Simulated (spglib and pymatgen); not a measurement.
Space group C2/c (No. 15); a = 16.050 Å, b = 5.800 Å, c = 10.651 Å, α = γ = 90.00°, β = 115.20°

```csv
atom,site,symmetry,x,y,z
Ti,4e,2,0.0000,0.6964,0.2500
Mn,8f,1,0.1826,0.1898,0.5463
P,8f,1,0.2261,0.1786,0.0747
P,8f,1,0.0619,0.3531,0.1667
P,8f,1,0.3440,0.3237,0.2571
P,8f,1,0.0330,0.0491,0.4277
P,8f,1,0.1170,0.4507,0.0061
P,8f,1,0.1780,0.1726,0.3354
```

Problem. Do the factor-group analysis of the Γ-point phonons.

Solution. Point group 2/m, 30 atoms in the primitive cell, 90 modes. Γ = 22Ag + 23Bg + 22Au + 23Bu. Acoustic: Au + 2Bu. IR active: 21Au + 21Bu. Raman active: 22Ag + 23Bg. Silent: none. (Labels as in phonopy's character tables, standard setting.)

Structure: Materials Project mp-16977, relaxed with DFT. By spglib and pymatgen, symprec 0.01 Å.
